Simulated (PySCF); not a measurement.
The same groups moved round the core (butadiene amino+boryl). Gas-phase values, no solvent. One relaxed conformer stands for each flexible species; it need not be the lowest. Strings in code marks are SMILES.

The four lowest singlet excitations (Tamm–Dancoff). Calculation: PBE0-D4/def2-TZVP in PySCF. Excitations are Tamm–Dancoff values on a coarser integration grid. The basis has no diffuse functions, so Rydberg states are missing or too high.

| state | energy (eV) | wavelength (nm) | oscillator strength |
|---|---|---|---|
| S1 | 3.19 | 389 | 0.048 |
| S2 | 5.23 | 237 | 0.265 |
| S3 | 5.50 | 226 | 0.008 |
| S4 | 5.59 | 222 | 0.070 |

Which member gives these states?
A. `B/C=C/C=C/N`
B. `BC(=C)/C=C\N`
C. `B/C(C=C)=C/N`
D. `B/C=C/C(=C)N`

B, `BC(=C)/C=C\N`
